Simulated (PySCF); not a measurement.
Gas-phase reaction: SnH2 + 2 HCl ⇌ SnH4 + 2 Cl

Computed with PySCF and rigid-rotor harmonic-oscillator thermochemistry at 1 bar. † marks an energy on the PBE0/def2-TZVP geometry and frequencies; other levels use their own. MP2 freezes the core. Open shells (unrestricted): Cl (multiplicity 2, electronic degeneracy 6); the rest are closed-shell singlets. Spin-orbit splitting is ignored; it lowers the true energy and changes the entropy of Cl. Sn: scalar-relativistic def2 core potential, no spin-orbit coupling. SnH2: computed as isolated molecules; such fragments, hydroxides, amides, oligomers or adducts are transient or little studied in the gas. MP2 isn't extrapolated to the basis-set limit; its ΔH°(298 K) is 301.3 kJ in def2-SVP and 351.3 kJ in def2-TZVPP. The harmonic model lacks anharmonicity and excited electronic states, which grow with temperature; levels with a mode under 35 cm⁻¹ are left out.

ΔH° and ΔS° at 298 K: M06-2X/def2-TZVP† 344 kJ, -38 J/K; MP2/def2-TZVPP† 351 kJ, -38 J/K; PBE/def2-TZVP† 362 kJ, -38 J/K; PBE0/def2-QZVP† 343 kJ, -38 J/K; PBE0/def2-TZVP 338 kJ, -38 J/K.

Problem. With the heat capacities included, give log10 K (1 bar) at 600, 1400, 1600, 2000, 2500 K from M06-2X/def2-TZVP†, MP2/def2-TZVPP†, PBE/def2-TZVP†, PBE0/def2-QZVP†, PBE0/def2-TZVP.

Solution. 
```csv
T (K),M06-2X/def2-TZVP†,MP2/def2-TZVPP†,PBE/def2-TZVP†,PBE0/def2-QZVP†,PBE0/def2-TZVP
600,-31.9,-32.5,-33.5,-31.8,-31.4
1400,-14.5,-14.8,-15.2,-14.5,-14.3
1600,-12.8,-13.1,-13.4,-12.8,-12.6
2000,-10.4,-10.6,-10.9,-10.4,-10.3
2500,-8.5,-8.6,-8.8,-8.5,-8.3
```
